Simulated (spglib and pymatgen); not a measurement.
This cell was written in a non-standard basis with a shifted origin.

```
Cs3(SeO4)2
1.0
   -3.26864     4.46046    -3.03021
    3.31034     2.27611     7.72043
   -0.14873     8.95461    -6.16560
Cs O Se
3 8 2
Direct
  0.73556   0.01144   0.70662
  0.12445   0.40033   0.90335
  0.51334   0.78922   0.10008
  0.38958   0.09096   0.63662
  0.13344   0.40932   0.50685
  0.24058   0.09096   0.21112
  0.85932   0.70970   0.17008
  0.00832   0.70970   0.59558
  0.86867   0.14455   0.19533
  0.38023   0.65611   0.61137
  0.11546   0.39134   0.29985
  0.35471   0.63059   0.46775
  0.89419   0.17007   0.33895
```

**Question.** Find the space group, the conventional cell and the occupied Wyckoff positions.

**Answer.** Monoclinic, point group 2/m, Pearson symbol mS26; the primitive cell holds 13 atoms. Sites, in one of the equivalent choices of origin:

Space group C2/m (No. 12); a = 10.873 Å, b = 6.389 Å, c = 8.209 Å, α = γ = 90.00°, β = 110.60°

```
atom  site  symmetry       x       y       z
----  ----  --------  ------  ------  ------
Cs      2a       2/m  0.0000  0.0000  0.0000
Cs      4i         m  0.1967  0.0000  0.6111
Se      4i         m  0.4356  0.0000  0.2303
O       8j         1  0.0205  0.2873  0.3094
O       4i         m  0.3965  0.0000  0.0090
O       4i         m  0.2920  0.0000  0.2558
```

The structure is the DFT-relaxed one (GGA, GGA+U or r2SCAN) of Materials Project entry mp-1214772. Worked out with spglib and pymatgen to 0.01 Å.
